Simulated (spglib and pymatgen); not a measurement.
YSnPd: a form to analyse

```cif
data_Pd4Sn4Y4
_chemical_formula_sum 'Y4 Sn4 Pd4'
_space_group_name_H-M_alt 'Pnma'
_space_group_IT_number 62
_space_group_name_Hall '-P 2ac 2n'
_cell_length_a 7.22341
_cell_length_b 4.61594
_cell_length_c 7.95284
_cell_angle_alpha 90.000
_cell_angle_beta 90.000
_cell_angle_gamma 90.000
loop_
_atom_site_label
_atom_site_type_symbol
_atom_site_symmetry_multiplicity
_atom_site_Wyckoff_symbol
_atom_site_fract_x
_atom_site_fract_y
_atom_site_fract_z
_atom_site_occupancy
Y1 Y 4 c 0.49197 0.25000 0.29357 1
Sn1 Sn 4 c 0.19494 0.75000 0.41217 1
Pd1 Pd 4 c 0.20375 0.25000 0.58356 1
```

Task: Compute the powder pattern for Cu Kα radiation (λ = 1.54184 Å).

Result: Simulated powder pattern, Cu Kα, λ = 1.54184 Å (kinematic, ideal powder, no thermal factors, no anomalous dispersion; the 30 strongest lines at most, above 1 %, up to 2θ = 90°):

```
2θ (°)  d (Å)  I/Imax (%)    hkl
------  -----  ----------  -----
16.58   5.347          12  (101)
24.65   3.612          15  (200)
32.19   2.781          41  (112)
33.46   2.678         100  (211)
33.52   2.674          41  (202)
36.09   2.489         4.9  (103)
39.03   2.308          51  (020)
39.09   2.304          34  (301)
39.19   2.299          83  (013)
46.71   1.945         5.1  (220)
46.85   1.939          17  (213)
48.39   1.881          15  (312)
50.54   1.806         5.5  (400)
52.37   1.747          22  (222)
52.54   1.742         8.3  (204)
56.42   1.631          22  (321)
59.51   1.553         6.6  (105)
63.99   1.455          24  (314)
65.65   1.422         4.9  (420)
65.69   1.421         5.9  (501)
65.76   1.420         6.5  (413)
67.17   1.394          13  (231)
67.35   1.390         7.7  (224)
70.81   1.331          14  (033)
72.57   1.303          18  (512)
73.49   1.289         7.0  (125)
79.13   1.210         6.9  (521)
83.83   1.154         5.3  (040)
84.24   1.149         4.9  (026)
89.47   1.095         6.4  (226)
```

Structure: Materials Project mp-1095628, relaxed with DFT. Analysis: spglib and pymatgen, 0.01 Å.
